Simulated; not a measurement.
Input for the program: SC-NEVPT2 on CASSCF(4,3)/cc-pVDZ on CH6GeO (SMILES [CH3][GeH2][OH]), a point of a bond scan (R = 2.597 Å).

Input for the program:
```yaml
crystal:
  periodic: [false, false, false]
  atoms:
    - {symbol: Ge, position_ang: [-0.09613981, 0.34000027, 0.08423690]}
    - {symbol: C, position_ang: [1.65913605, -0.52982776, 0.11738673]}
    - {symbol: O, position_ang: [-1.33293582, -0.80132518, -0.55358227]}
    - {symbol: H, position_ang: [-0.14480260, 1.51236936, -0.90726251]}
    - {symbol: H, position_ang: [-0.51197680, 0.79413728, 1.50267661]}
    - {symbol: H, position_ang: [1.64843342, -1.37892708, 0.80094309]}
    - {symbol: H, position_ang: [2.42394875, 0.17363483, 0.44922250]}
    - {symbol: H, position_ang: [1.91366738, -0.88400658, -0.88097738]}
    - {symbol: H, position_ang: [-1.90314952, -2.70839779, 1.11430687]}
basis:
  gaussian:
    orbitals: cc-pVDZ
    pivot_positions_ang: [[-0.09613981, 0.34000027, 0.08423690], [1.65913605, -0.52982776, 0.11738673], [-1.33293582, -0.80132518, -0.55358227], [-0.14480260, 1.51236936, -0.90726251], [-0.51197680, 0.79413728, 1.50267661], [1.64843342, -1.37892708, 0.80094309], [2.42394875, 0.17363483, 0.44922250], [1.91366738, -0.88400658, -0.88097738], [-1.90314952, -2.70839779, 1.11430687]]
magnetization: {spin_polarized: false}
correlation: {method: sc_nevpt2, electrons: outside_noble_gas, active_space: {window: {electrons: 4, orbitals: 3}}}
output: {orbitals: {seedname: ./end}}
```

The log:

```
WARN dft: RAYON_NUM_THREADS=1 ignored (pool sized by the plan → 1); use --threads N
Functional definition: HF
integrals: 0.03 GiB planned
952 factors; integrals over basis functions are off by at most 2.8e-4 eV
mean field: 0.25 GiB planned
mean field evaluation 1: about -59618.7586 eV, gradient 5.2e1 eV
mean field evaluation 2: about -59618.8001 eV, gradient 5.2e1 eV
mean field evaluation 4: about -59627.1104 eV, gradient 7.6e0 eV
mean field evaluation 8: about -59627.6638 eV, gradient 2.0e-1 eV
mean field evaluation 16: about -59627.6666 eV, gradient 2.2e-6 eV
mean field -59627.66656064 eV, -2191.2763290194 hartree, gradient 2.2e-6 eV, S^2 0.000000; 2 other end points of the search recorded, 0 dependent functions left out; unrestricted orbitals would lower it
reference -59627.66656064 eV, -2191.2763290194 hartree; 26, 26 occupied and 59, 59 virtual orbitals, 952 factors
configuration interaction: 0.16 GiB planned
configuration interaction: 0.00 GiB planned
state -59632.28934654 eV, -2191.4462132680 hartree
state -59632.28934654 eV, -2191.4462132680 hartree; corrected -59642.85763647 eV, -2191.8345907594 hartree
WARN: 1 active orbitals are nearly empty or full. The corrections depend on them more than the energy does, and are more stable in an active space without them
Total energy: -59642.85763647 eV, -2191.8345907594 hartree
```

Self-consistency was reached.

Warnings raised: idle orbitals.

Cost: about 17 core-seconds (a rough figure).
